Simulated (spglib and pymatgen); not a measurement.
## TmAs structure problem

Given:

```xyz
2
Lattice="0.0000 2.8630 2.8630 2.8630 0.0000 2.8630 2.8630 2.8630 0.0000" Properties=species:S:1:pos:R:3 pbc="T T T"
Tm     2.8630     2.8630     2.8630
As     0.0000     0.0000     0.0000
```

Question: Reduce this cell to its standard setting and name the space group.

Answer: Cubic, point group m-3m, Pearson symbol cF8, rock salt structure; the primitive cell holds 2 atoms. Sites, in one of the equivalent choices of origin:

Space group Fm-3m (No. 225); a = b = c = 5.7260 Å, α = β = γ = 90.00°

| atom | site | symmetry | x | y | z |
|---|---|---|---|---|---|
| Tm | 4b | m-3m | 0.5000 | 0.5000 | 0.5000 |
| As | 4a | m-3m | 0.0000 | 0.0000 | 0.0000 |

Structure: Materials Project mp-1101, relaxed with DFT. (spglib and pymatgen; tolerance 0.01 Å.)
